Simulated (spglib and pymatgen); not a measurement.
# Eu2TaAlO6 structure problem

Space group Fm-3m (No. 225); a = 7.8433 Å, b = 7.8433 Å, c = 7.8433 Å, α = 90.00°, β = 90.00°, γ = 90.00°

```tsv
atom	site	symmetry	x	y	z
Eu	8c	-43m	0.2500	0.2500	0.2500
Ta	4b	m-3m	0.5000	0.5000	0.5000
Al	4a	m-3m	0.0000	0.0000	0.0000
O	24e	4m.m	0.0000	0.0000	0.2446
```

Treat the ions as point charges Eu +2, Ta +5, Al +3, O -2: what are the Madelung potentials and the lattice sum per formula unit?

Ewald energy -367.13 eV per Eu2TaAlO6 (-35422 kJ/mol). Potentials: Eu (8c) -19.78 V, Ta (4b) -50.44 V, Al (4a) -40.55 V, O (24e) 23.44 V (zero of potential: the cell average). This is the point-charge term alone, without repulsion, polarisation or covalency.

Structure: Materials Project mp-1205947, relaxed with DFT. (spglib and pymatgen; tolerance 0.01 Å.)
